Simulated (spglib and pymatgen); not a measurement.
BaBrCl: orthorhombic, a = 8.2584 Å, b = 4.8529 Å, c = 9.5776 Å, α = 90.00°, β = 90.00°, γ = 90.00°.

**Question.** Give the spacings of the planes (2 -2 3) and (213) and the angle between them.

**Answer.** d(2 -2 3) = 1.750 Å, d(213) = 2.240 Å, angle between normals 73.6°; both lie in the zone [-3 0 2].

**Question.** Compute d for (-1 3 1) and (321) and their interplanar angle.

**Answer.** d(-1 3 1) = 1.566 Å, d(321) = 1.788 Å, angle between normals 51.6°; both lie in the zone [1 4 -11].

**Question.** Give the spacings of the planes (-1 3 3) and (-1 3 2) and the angle between them.

**Answer.** d(-1 3 3) = 1.421 Å, d(-1 3 2) = 1.507 Å, angle between normals 8.1°; both lie in the zone [-3 -1 0].

Coordinates from mp-1012551 of the Materials Project (computed, not measured). Analysis: spglib and pymatgen, 0.01 Å.
